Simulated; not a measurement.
Geometry (Å), basis def2-TZVPD:
```xyz
2

Be     0.00000     0.00000    -0.95052
F      0.00000     0.00000     0.42245
```

Output of a run of the program:

```
WARN dft: RAYON_NUM_THREADS=1 ignored (pool sized by the plan → 1); use --threads N
Functional definition: PBE0
integrals: 0.01 GiB planned
354 factors; their error is unknown
mean field: 0.10 GiB planned
mean field evaluation 1: about -3090.4047 eV, gradient 1.1e2 eV
mean field evaluation 2: about -2890.0976 eV, gradient 2.6e2 eV
mean field evaluation 4: about -3107.2795 eV, gradient 3.2e0 eV
mean field evaluation 8: about -3107.2998 eV, gradient 1.5e-2 eV
mean field -3107.29975383 eV, -114.1911597499 hartree, gradient 1.2e-5 eV, S^2 0.000000; 0 other end points of the search recorded, 0 dependent functions left out
reference -3107.29980361 eV, -114.1911615791 hartree; 6, 6 occupied and 56, 56 virtual orbitals, 354 factors
Total energy: -3107.29980361 eV, -114.1911615791 hartree
```

### Question
Write an input that produces this run.

### Answer
This is not unique; one that fits is 
Input for the program:
```yaml
crystal:
  periodic: [false, false, false]
  atoms:
    - {symbol: Be, position_ang: [-0.00000000, -0.00000000, -0.95051621]}
    - {symbol: F, position_ang: [0.00000000, 0.00000000, 0.42245165]}
basis:
  gaussian:
    orbitals: def2-TZVPD
hamiltonian:
  xc: {name: PBE0}
total_charge: 1
```
